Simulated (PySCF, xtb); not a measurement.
Two conformers of C4H11N (SMILES CCCCN), B3LYP-D3(BJ)/def2-TZVP minima.
Conformer 1 (charge 0, multiplicity 1):
```xyz
16

C      2.343     0.144    -0.034
C      1.009    -0.594    -0.093
C     -0.188     0.303     0.215
C     -1.528    -0.433     0.158
N     -2.715     0.371     0.443
H      2.513     0.569     0.959
H      3.179    -0.521    -0.259
H      2.369     0.967    -0.752
H      0.880    -1.037    -1.086
H      1.022    -1.431     0.612
H     -0.066     0.747     1.210
H     -0.210     1.140    -0.493
H     -1.655    -0.878    -0.833
H     -1.512    -1.268     0.865
H     -2.786     1.142    -0.211
H     -2.653     0.779     1.369
```
Conformer 2 (charge 0, multiplicity 1):
```csv
atom,x (Å),y (Å),z (Å)
C,-2.2416,-0.5308,0.0142
C,-0.8625,-0.1558,-0.5197
C,0.0608,0.3994,0.5621
C,1.4647,0.7339,0.0679
N,2.1681,-0.4727,-0.3763
H,-2.1678,-1.3036,0.7836
H,-2.8863,-0.9142,-0.7790
H,-2.7426,0.3315,0.4620
H,-0.3876,-1.0242,-0.9795
H,-0.9668,0.5919,-1.3132
H,-0.3815,1.3025,0.9955
H,0.1366,-0.3238,1.3839
H,1.3924,1.4091,-0.7898
H,1.9998,1.2817,0.8573
H,2.3475,-1.0851,0.4120
H,3.0668,-0.2398,-0.7809
```

No zero-point or thermal terms.

Rows in 3-21G, 6-31G* carry no dispersion term and start afresh at each structure (6-31G* with six Cartesian d functions).

Programs: PySCF for 3-21G rows, 6-31G* rows; xtb for the GFN methods. Values without a source in brackets are computed.

### Question
One of these levels gives -9.9 meV for the electronic energy of conformer 2 less that of conformer 1. Name it.
A) HF/3-21G
B) GFN1-xTB
C) HF/6-31G*

### Answer
A, HF/3-21G. The others give 28.2 (GFN1-xTB), 7.3 (HF/6-31G*)
